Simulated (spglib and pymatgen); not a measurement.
## TaTeBr$_{9}$: one structure

```cif
data_Br18Ta2Te2
_chemical_formula_sum 'Ta2 Te2 Br18'
_space_group_name_H-M_alt 'P21/m'
_space_group_IT_number 11
_space_group_name_Hall '-P 2yb'
_cell_length_a 6.78702
_cell_length_b 11.67150
_cell_length_c 10.17571
_cell_angle_alpha 90.000
_cell_angle_beta 103.799
_cell_angle_gamma 90.000
loop_
_atom_site_label
_atom_site_type_symbol
_atom_site_symmetry_multiplicity
_atom_site_Wyckoff_symbol
_atom_site_fract_x
_atom_site_fract_y
_atom_site_fract_z
_atom_site_occupancy
Ta1 Ta 2 e 0.64480 0.25000 0.14250 1
Te1 Te 2 e 0.23890 0.75000 0.46210 1
Br1 Br 4 f 0.54290 0.09870 0.30610 1
Br2 Br 2 e 0.29680 0.25000 0.00580 1
Br3 Br 2 e 0.47450 0.25000 0.65680 1
Br4 Br 2 e 0.00240 0.75000 0.68070 1
Br5 Br 4 f 0.76270 0.09460 0.02000 1
Br6 Br 4 f 0.03920 0.58830 0.32850 1
```

**Question.** Treat the ions as point charges Ta +5, Te +4, Br -1: what are the Madelung potentials and the lattice sum per formula unit?

**Answer.** Ewald energy -177.26 eV per TaTeBr9 (-17103 kJ/mol). Potentials: Ta (2e) -32.39 V, Te (2e) -24.93 V, Br (4f at 0.543, 0.099, 0.306) 12.89 V, Br (2e at 0.297, 0.250, 0.006) 9.50 V, Br (2e at 0.475, 0.250, 0.657) 8.78 V, Br (2e at 0.002, 0.750, 0.681) 13.11 V, Br (4f at 0.763, 0.095, 0.020) 9.43 V, Br (4f at 0.039, 0.588, 0.328) 8.41 V (zero of potential: the cell average). This is the point-charge term alone, without repulsion, polarisation or covalency.

Coordinates from mp-29716 of the Materials Project (computed, not measured). (spglib and pymatgen; tolerance 0.01 Å.)
